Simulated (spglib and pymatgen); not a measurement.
MnS in F-43m

Space group F-43m (No. 216); a = 4.9469 Å, b = 4.9469 Å, c = 4.9469 Å, α = 90.00°, β = 90.00°, γ = 90.00°

| atom | site | symmetry | x | y | z |
|---|---|---|---|---|---|
| Mn | 4a | -43m | 0.0000 | 0.0000 | 0.0000 |
| S | 4c | -43m | 0.2500 | 0.2500 | 0.2500 |

### Question
Expand the sites to the full conventional cell.

### Answer
8 atoms, in fractional coordinates:

| atom | x | y | z |
|---|---|---|---|
| Mn | 0.0000 | 0.0000 | 0.0000 |
| Mn | 0.0000 | 0.5000 | 0.5000 |
| Mn | 0.5000 | 0.0000 | 0.5000 |
| Mn | 0.5000 | 0.5000 | 0.0000 |
| S | 0.2500 | 0.2500 | 0.2500 |
| S | 0.2500 | 0.7500 | 0.7500 |
| S | 0.7500 | 0.2500 | 0.7500 |
| S | 0.7500 | 0.7500 | 0.2500 |

Coordinates from mp-1783 of the Materials Project (computed, not measured). Worked out with spglib and pymatgen to 0.01 Å.
